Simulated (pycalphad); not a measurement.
**Phase fractions of Zn-1.29Sn (at.%)**

Computed with pycalphad from the COST 507 light-alloy database (1999), at 1 atm. The database dates from 1999; later assessments differ in places, in temperatures and in the compounds included. Amounts are mole fractions of atoms.

| T (°C) | LIQUID | HCP_ZN | BCT_A5 |
|---|---|---|---|
| 417 | 1.000 | - | - |
| 397 | 0.217 | 0.783 | - |
| 377 | 0.072 | 0.928 | - |
| 357 | 0.029 | 0.971 | - |
| 337 | 0.022 | 0.978 | - |
| 317 | 0.020 | 0.980 | - |
| 297 | 0.018 | 0.982 | - |
| 277 | 0.017 | 0.983 | - |
| 257 | 0.016 | 0.984 | - |
| 237 | 0.015 | 0.985 | - |
| 217 | 0.015 | 0.985 | - |
| 197 | - | 0.987 | 0.013 |
| 177 | - | 0.987 | 0.013 |
| 157 | - | 0.987 | 0.013 |
| 137 | - | 0.987 | 0.013 |
| 117 | - | 0.987 | 0.013 |
| 97 | - | 0.987 | 0.013 |
| 77 | - | 0.987 | 0.013 |
| 57 | - | 0.987 | 0.013 |
| 37 | - | 0.987 | 0.013 |

HCP_ZN is hcp (Zn); BCT_A5 is bct (Sn).
